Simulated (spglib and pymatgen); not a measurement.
## Ce2Ga5Cu3 in P-4m2

Space group P-4m2 (No. 115); a = b = 4.2387 Å, c = 10.1524 Å, α = β = γ = 90.00°

| atom | site | symmetry | x | y | z |
|---|---|---|---|---|---|
| Ce | 2g | 2mm. | 0.0000 | 0.5000 | 0.2576 |
| Ga | 2g | 2mm. | 0.5000 | 0.0000 | 0.1350 |
| Ga | 2g | 2mm. | 0.5000 | 0.0000 | 0.3817 |
| Ga | 1b | -4m2 | 0.5000 | 0.5000 | 0.0000 |
| Cu | 1d | -4m2 | 0.0000 | 0.0000 | 0.5000 |
| Cu | 1a | -4m2 | 0.0000 | 0.0000 | 0.0000 |
| Cu | 1c | -4m2 | 0.5000 | 0.5000 | 0.5000 |

Question: Do the factor-group analysis of the Γ-point phonons.

Answer: Point group -42m, 10 atoms in the primitive cell, 30 modes. Γ = 3A1 + 7B2 + 10E. Acoustic: B2 + E. IR active: 6B2 + 9E. Raman active: 3A1 + 6B2 + 9E. Silent: none. (Labels as in phonopy's character tables, standard setting.)

The structure is the DFT-relaxed one (GGA, GGA+U or r2SCAN) of Materials Project entry mp-1226949. By spglib and pymatgen, symprec 0.01 Å.
